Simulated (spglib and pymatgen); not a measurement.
Simulated powder pattern, Cu Kα, λ = 1.54184 Å (kinematic, ideal powder, no thermal factors, no anomalous dispersion; the 14 strongest lines at most, above 1 %, up to 2θ = 90°):

```csv
2θ (°),I/Imax (%)
24.05,7.7
24.23,3.8
34.23,25
34.32,25
34.40,100
49.25,17
49.64,8.4
61.40,16
61.52,17
61.68,8.2
61.74,8.3
72.53,9.7
82.50,9.8
83.10,6.6
```

### Question
Pick the candidate that matches the pattern.
A) CaZn, Pm-3m (No. 221), a = b = c = 3.6487 Å, α = β = γ = 90.00°
B) ZnS, P3m1 (No. 156), a = b = 3.8090 Å, c = 43.5765 Å, α = β = 90.00°, γ = 120.00°
C) CaZn, Pmma (No. 51), a = 5.2263 Å, b = 3.6728 Å, c = 5.2392 Å, α = β = γ = 90.00°
D) ZnS, P3m1 (No. 156), a = b = 3.8087 Å, c = 43.5887 Å, α = β = 90.00°, γ = 120.00°

### Answer
C, CaZn, Pmma (No. 51), a = 5.2263 Å, b = 3.6728 Å, c = 5.2392 Å, α = β = γ = 90.00°

Other candidates: CaZn, DFT-relaxed, Materials Project mp-1039147; ZnS, DFT-relaxed, Materials Project mp-556716; ZnS, DFT-relaxed, Materials Project mp-556815.

Coordinates from mp-1038828 of the Materials Project (computed, not measured). Analysis: spglib and pymatgen, 0.01 Å.
